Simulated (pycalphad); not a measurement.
Computed with pycalphad from the COST 507 light-alloy database (1999), at 1 atm. The data set is of 1999 and partly superseded. Kinetics are ignored, which matters at the lower temperatures.

# Ti-2.5W (at.%): equilibrium cooling sequence

| T (°C) | phases above | phases below |
|---|---|---|
| 1772.1 | LIQUID | BCC_A2 + LIQUID |
| 1703.2 | BCC_A2 + LIQUID | BCC_A2 |
| 828.3 | BCC_A2 | BCC_A2 + HCP_A3 |

Changes were sought between steps of 100 K, so a narrower field can be missed.

BCC_A2 is bcc; HCP_A3 is hcp.
